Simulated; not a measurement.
Output of an unnamed-code run (abridged):

```
WARN the atoms were moved onto the symmetric positions of the space group found under crystal.symmetry.tolerance 1.0e-5 (fractional …
WARN dft: RAYON_NUM_THREADS=1 ignored (pool sized by the plan → 1); use --threads N
Pseudopotentials: kind: paw
Pseudopotential: Zn, paw, valence charge 12
Pseudopotential: O, paw, valence charge 6
Crystal: 4 atoms, lattice volume = 48.088 Å³
Basis set: ecut = 420.4159175005146 eV, 965 PW (Γ), exchange–correlation on 48×48×72 points (8 copies of the dense FFT grid, shifted against one another)
Bands: 22, of which v1, the nominal top of the filled ones, is band 18 counted from 1 (17 counted from 0)
Symmetry: 6 space group operations
Space group: P3m1 (ITA 156), of the structure as read, at distance tolerance 3.6e-5 Å
k-points: 50 of 405 (time reversal used)
Initial density: superposition of atomic densities (neutral atoms: chi_scale 0, normalization atom), corrected by the library's trained network
Initial wavefunctions: pseudopotential atomic-orbital guess
Eigensolver: davidson
Functional: x = pbe(κ = 0.804, μ = 0.2195149727645171), c = pbe(β = 0.06672455060314922)
SCF iter   1: F=—  HF=-7773.665862 eV  |F-HF|=—  |Δ(HF+E_count)|=         —  Δρ=6.79e-4  dr2=8.98e-5  ethr=1.77e-3  ⟨swp⟩=6.0  Hψ=4985  notcnv=0
all-band conjugate gradients solve this SCF's bands
preconditioner: auto → Resta (q_TF=auto, 2.600 Å⁻¹)
SCF iter   2: F=—  HF=-7773.667174 eV  |F-HF|=—  |Δ(HF+E_count)|=   1.31e-3  Δρ=4.30e-4  dr2=3.31e-5  ethr=2.49e-7  ⟨swp⟩=3.0  Hψ=2901  notcnv=0
SCF iter   3: F=—  HF=-7773.667250 eV  |F-HF|=—  |Δ(HF+E_count)|=   7.54e-5  Δρ=2.43e-4  dr2=1.37e-5  ethr=9.18e-8  ⟨swp⟩=2.0  Hψ=1900  notcnv=0
SCF iter   4: F=—  HF=-7773.667287 eV  |F-HF|=—  |Δ(HF+E_count)|=   3.78e-5  Δρ=1.15e-4  dr2=4.18e-6  ethr=3.81e-8  ⟨swp⟩=2.0  Hψ=1842  notcnv=0
SCF iter   5: F=—  HF=-7773.667296 eV  |F-HF|=—  |Δ(HF+E_count)|=   8.63e-6  Δρ=3.28e-5  dr2=4.18e-7  ethr=1.16e-8  ⟨swp⟩=2.0  Hψ=1892  notcnv=0
SCF iter   6: F=—  HF=-7773.667296 eV  |F-HF|=—  |Δ(HF+E_count)|=   4.05e-7  Δρ=1.39e-5  dr2=1.19e-7  ethr=1.16e-9  ⟨swp⟩=2.0  Hψ=1898  notcnv=0
SCF iter   7: F=-7773.667296 eV  HF=-7773.667297 eV  |F-HF|=1.04e-8  |Δ(HF+E_count)|=   1.21e-7  Δρ=7.33e-6  dr2=2.75e-8  ethr=2.78e-10  ⟨swp⟩=5.0  Hψ=4806  notcnv=0
SCF 1 converged in 7 iterations: F = -7773.667296 eV  dr2 = 2.75e-8
SCF converged after 7 iterations
Free energy (F): -7773.667296 eV
Harris-Foulkes:  -7773.667297 eV  (|F-HF|=1.04e-8)
Internal energy: -7773.667296 eV  (E = F + TS)
E sigma→0 (E₀):  -7773.667296 eV
Fermi energy:    7.471280 eV
--- Per-component energies (eV) ---
  E_band       = 61.186375
  E_kinetic    = 611.413393
  E_local      = -4020.308290  (includes V_loc(G=0)·N_el)
  E_nonlocal   = 1335.371213
  E_hartree    = 1651.985828
  E_xc         = -419.836265
  E_vxc        = -289.695533  (∫ρ·V_xc dr)
  E_paw        = -3980.561247  (= ΣΔE_a)
  E_vpaw       = -879.569228  (= ΣTr[D̂ρ^β])
  E_aug_tail   = 0.004163  (compensation charges beyond the density's cutoff)
  E_ewald      = -2951.736093
  E_smearing   = -0.000000  (= −TS)
  E_closure    = 0.000000  (closes the sum)
  Σ components = -7773.667296   (vs F -7773.667296, Δ=0.00e0)
--- Forces (eV/Å), atoms counted from 1 ---
  atom   1  Zn    -0.00000000     0.00000000    -0.56078572
  atom   2  Zn     0.00000000    -0.00000000     0.27922427
  atom   3  O      0.00000000    -0.00000000     0.24361210
  atom   4  O      0.00000000     0.00000000     0.03795399
  max |Σ_I F_I| component: 4.64e-6 eV/Å
--- Stress (GPa, compression-positive) ---
        2.675421      -0.000000       0.000000
        0.000000       2.675421      -0.000000
        0.000000       0.000000       5.144474
  P = ⅓ Tr σ = 3.4984 GPa (34.984 kbar)
  The stress holds the Pulay correction. Without it, at fixed plane waves, as pw.x and ABINIT print it: P = 2.7798 GPa
--- Band table (eV; the first three rows and the last of 50) ---
  k-point 0: bands = ["-10.9588", "-10.1724", "1.3738", "1.3766", "1.3766", "1.5849", "1.6743", "1.6743", "2.5463", "2.5463", "2.7749", "2.7749", "3.0151", "6.2476", "6.2476", "7.0077", "7.0715", "7.0715", "7.8544", "12.2751", "15.3009", "19.8944"]
  k-point 1: bands = ["-10.9007", "-10.2374", "1.2796", "1.3809", "1.3809", "1.4403", "1.6513", "1.6513", "2.5725", "2.5725", "2.7649", "2.7649", "3.4592", "6.2920", "6.3252", "6.3252", "6.9979", "6.9979", "8.6935", "11.9404", "15.6053", "19.8952"]
  k-point 2: bands = ["-10.7692", "-10.3800", "1.1505", "1.2827", "1.3905", "1.3905", "1.6119", "1.6119", "2.6276", "2.6276", "2.7351", "2.7351", "4.3501", "5.3394", "6.5188", "6.5188", "6.8101", "6.8101", "9.9088", "11.0754", "16.4978", "17.9936"]
  k-point 49: bands = ["-10.2433", "-9.9243", "1.3810", "1.4430", "1.4982", "1.7771", "2.0840", "2.2543", "2.5147", "2.6183", "3.0371", "3.0537", "3.4153", "3.4192", "4.1163", "4.7600", "5.7538", "5.8350", "14.9108", "14.9391", "15.0381", "15.1486"]
```

The structure:

```xyz
4
Lattice="1.6299 -2.8230 0.0000 1.6299 2.8230 0.0000 0.0000 0.0000 5.2256" Properties=species:S:1:pos:R:3 pbc="T T T"
Zn     1.6299    -0.9410     2.6628
Zn     1.6299     0.9410     0.0000
O      1.6299    -0.9410     4.6090
O      1.6299     0.9410     1.9962
```

Reconstruct the input of this run.

Other spellings and defaults could give the same log, and not every line can be read from it. The input that was run (DFT, PBE, plane waves, default PAW files):

Input for the unnamed code:
```yaml
# ZnO
crystal:
  lattice:
    - [1.629875, -2.823026, 0.000000]
    - [1.629875, 2.823026, 0.000000]
    - [0.000000, 0.000000, 5.225630]
  atoms:
    - { symbol: Zn, position: [0.666667, 0.333333, 0.509568] }
    - { symbol: Zn, position: [0.333333, 0.666667, 0.000000] }
    - { symbol: O, position: [0.666667, 0.333333, 0.882000] }
    - { symbol: O, position: [0.333333, 0.666667, 0.382000] }
basis:
  ecutwfc: 30.9 Ry
kpoints:
  mp_grid: { grid: [9, 9, 5] }
hamiltonian:
  xc: pbe
  pseudopotentials: { kind: paw }
scf:
  occupations: { method: fermi_dirac, width: 0.0015 Ry }
output:
  forces: true
  eigenvalues: true
  stress: true
```

The starting cell has typed, rounded lattice constants, without a prior relaxation at this level. Its lattice was rescaled by up to half a per cent. One atom was moved a little off its site on purpose. With a pressure of about 3 GPa the cell is away from its equilibrium volume at this level. The unnamed code's pressure includes its estimate of the finite-basis (Pulay) stress. Without the estimate this run gives 2.78 GPa.

The unnamed code is a first-principles code.
